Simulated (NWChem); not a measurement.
System: CH6F2N2Si; SMILES F[Si](N)(CF)N

```xyz
12

N      1.5435     0.1317     0.7195
Si     0.0122     0.4192     0.0182
N      0.0854     1.8166    -0.9689
F     -1.2089     0.7245     1.0429
C     -0.4242    -1.2198    -0.8321
F     -0.0766    -2.2762     0.0376
H      1.7409    -0.8075     1.0448
H      2.0162     0.8359     1.2719
H      0.8599     2.0085    -1.5881
H     -0.7158     2.4087    -1.1366
H      0.1335    -1.3597    -1.7677
H     -1.4932    -1.3075    -1.0652
```
Atoms are numbered in this order, from 1.

Computed with NWChem. Medium grid unless said otherwise, to which SCAN and Minnesota functionals are sensitive. Geometry: optimised at B3LYP/6-31G* (spherical d). Hybrids' shares of exact exchange are those that their runs print; pure functionals count as 0. The functionals differ in more than this share.

```
row                                    share of exact exchange  highest occupied level (eV)
-------------------------------------  -----------------------  ---------------------------
PBE/def2-TZVP                                             0.00                        -6.17
LDA (Slater exchange, VWN5)/def2-TZVP                     0.00                        -6.34
TPSSh/def2-TZVP                                           0.10                        -6.85
B3LYP/def2-TZVP                                           0.20                        -7.43
M06-2X/def2-TZVP                                          0.54                        -9.14
Hartree-Fock/def2-TZVP                                    1.00                     withheld
```

Task: Fit a straight line of the last column on the one before it, predict the withheld value, and compare with the run.

Result: 
1. Means of the 5 shown rows: x = 0.168, y = -7.186. Slope Σ(x − x̄)(y − ȳ)/Σ(x − x̄)² = -1.070/0.2005 = -5.339; intercept -6.289.
2. The shown rows scatter about the line by 0.069 (root mean square); the largest residual is +0.12, at PBE/def2-TZVP.
3. At x = 1.00 (Hartree-Fock/def2-TZVP; beyond the shown range) the line gives -11.63.
4. The run gives -11.30, +0.33 from the line, 4.8 times the scatter.
